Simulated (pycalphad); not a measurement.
An equivalent pycalphad script:

```python
from pycalphad import Database, equilibrium, calculate, variables as v
import numpy as np
db = Database('COST507.tdb')
comps = ['MG', 'ZN', 'VA']
phases = ['HCP_A3', 'HCP_ZN', 'LAVES_C14', 'LIQUID', 'MG2ZN11', 'MG2ZN3', 'MG7ZN3', 'MGZN', 'MGZN2']
eq = equilibrium(db, comps, phases, {v.X('ZN'): 0.436, v.T: np.arange(1150, 349, -25), v.P: 101325, v.N: 1}, output=['HM', 'SM'])
```

Computed with pycalphad from the COST 507 light-alloy database (1999), at 1 atm. The data set is of 1999 and partly superseded. Amounts are mole fractions of atoms.

Results at three of the temperatures:

```
T = 1025.00 K, P = 101325 Pa, N = 1 mol of atoms
G = -63182 J/mol, H = 23817 J/mol, S = 84.88 J/(mol K)  (SER reference)
chemical potentials (J/mol): Mg -55491, Zn -73132
phase             fraction      x(Mg)      x(Zn)
LIQUID              1.0000     0.5640     0.4360
```

```
T = 925.00 K, P = 101325 Pa, N = 1 mol of atoms
G = -54881 J/mol, H = 20096 J/mol, S = 81.06 J/(mol K)  (SER reference)
chemical potentials (J/mol): Mg -47703, Zn -64165
phase             fraction      x(Mg)      x(Zn)
LIQUID              1.0000     0.5640     0.4360
```

```
T = 375.00 K, P = 101325 Pa, N = 1 mol of atoms
G = -21154 J/mol, H = -5975 J/mol, S = 40.48 J/(mol K)  (SER reference)
chemical potentials (J/mol): Mg -12496, Zn -32353
phase             fraction      x(Mg)      x(Zn)
MGZN                0.8371     0.4800     0.5200
HCP_A3              0.1629     0.9957     0.0043
```

Changes of the phase set, refined by bisection:

```json
[
 {"T (K)": "766.8", "phases above": "LIQUID", "phases below": "LAVES_C14 + LIQUID"},
 {"T (K)": "691 ± 3", "phases above": "LAVES_C14 + LIQUID", "phases below": "LIQUID + MG2ZN3"},
 {"T (K)": "620.2", "phases above": "LIQUID + MG2ZN3", "phases below": "LIQUID + MGZN"},
 {"T (K)": "614.1", "phases above": "LIQUID + MGZN", "phases below": "MG7ZN3 + MGZN"},
 {"T (K)": "598.2", "phases above": "MG7ZN3 + MGZN", "phases below": "HCP_A3 + MGZN"}
]
```

Database names, with the compositions (at.%) that they take in these runs: LAVES_C14: Zn 66 Mg 34; MG2ZN3: Zn 60 Mg 40; MGZN: Zn 52 Mg 48; MG7ZN3: Mg 72 Zn 28. HCP_A3 is hcp.
